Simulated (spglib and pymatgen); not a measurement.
The cell below is in an arbitrary setting: basis, origin, orientation and order of atoms are not standard.

```yaml
crystal:
  lattice:
    - [-9.95937, 0.13502, 5.41171]
    - [-10.20839, -10.00897, 5.20653]
    - [0.42925, 10.03753, 5.24954]
  atoms:
    - { symbol: P, position: [0.95802, 0.22258, 0.48557] }
    - { symbol: P, position: [0.48896, 0.19164, 0.95463] }
    - { symbol: P, position: [0.69409, 0.76026, 0.71182] }
    - { symbol: P, position: [0.82842, 0.81450, 0.99231] }
    - { symbol: P, position: [0.09235, 0.27682, 0.76606] }
    - { symbol: P, position: [0.29748, 0.84544, 0.52325] }
    - { symbol: P, position: [0.22503, 0.72932, 0.18088] }
    - { symbol: P, position: [0.56141, 0.30776, 0.29700] }
    - { symbol: Ta, position: [0.69264, 0.06568, 0.62461] }
    - { symbol: Ta, position: [0.02849, 0.64261, 0.46772] }
    - { symbol: Ta, position: [0.85518, 0.16129, 0.62235] }
    - { symbol: Ta, position: [0.33142, 0.18505, 0.14611] }
    - { symbol: Ta, position: [0.27382, 0.67830, 0.45615] }
    - { symbol: Ta, position: [0.75795, 0.39447, 0.01016] }
    - { symbol: Ta, position: [0.28171, 0.37071, 0.48640] }
    - { symbol: Ta, position: [0.12934, 0.43586, 0.81773] }
    - { symbol: Ta, position: [0.21019, 0.75902, 0.93906] }
    - { symbol: Ta, position: [0.56111, 0.79320, 0.55396] }
    - { symbol: Ta, position: [0.83049, 0.74274, 0.30970] }
    - { symbol: Ta, position: [0.51262, 0.35878, 0.02173] }
    - { symbol: Ta, position: [0.79495, 0.27828, 0.34524] }
    - { symbol: Ta, position: [0.93126, 0.87579, 0.85553] }
    - { symbol: Ta, position: [0.65710, 0.60122, 0.66015] }
    - { symbol: Ta, position: [0.09380, 0.97140, 0.85327] }
    - { symbol: Ta, position: [0.28896, 0.16316, 0.44101] }
    - { symbol: Ta, position: [0.99149, 0.75880, 0.13264] }
    - { symbol: Ta, position: [0.45502, 0.85203, 0.33177] }
    - { symbol: Ta, position: [0.95595, 0.29434, 0.16818] }
    - { symbol: Ta, position: [0.49748, 0.87392, 0.03687] }
    - { symbol: Ta, position: [0.22533, 0.24388, 0.92392] }
    - { symbol: Ta, position: [0.57625, 0.27806, 0.53882] }
    - { symbol: Ta, position: [0.50473, 0.66637, 0.99148] }
```

Q: Determine the space group and list the independent atoms.

A: Tetragonal, point group 4/m, Pearson symbol tP32; the primitive cell holds 32 atoms. Sites, in one of the equivalent choices of origin:

Space group P4₂/n, origin choice 1 (No. 86); a = b = 10.1491 Å, c = 5.0487 Å, α = β = γ = 90.00°

```json
[
 {"atom": "Ta", "site": "8g", "symmetry": "1", "x": "0.5885", "y": "0.0966", "z": "0.0178"},
 {"atom": "Ta", "site": "8g", "symmetry": "1", "x": "0.0093", "y": "0.1453", "z": "0.7381"},
 {"atom": "Ta", "site": "8g", "symmetry": "1", "x": "0.2904", "y": "0.1926", "z": "0.0076"},
 {"atom": "P", "site": "8g", "symmetry": "1", "x": "0.0188", "y": "0.2074", "z": "0.2345"}
]
```

Coordinates from mp-504502 of the Materials Project (computed, not measured). Analysis: spglib and pymatgen, 0.01 Å.
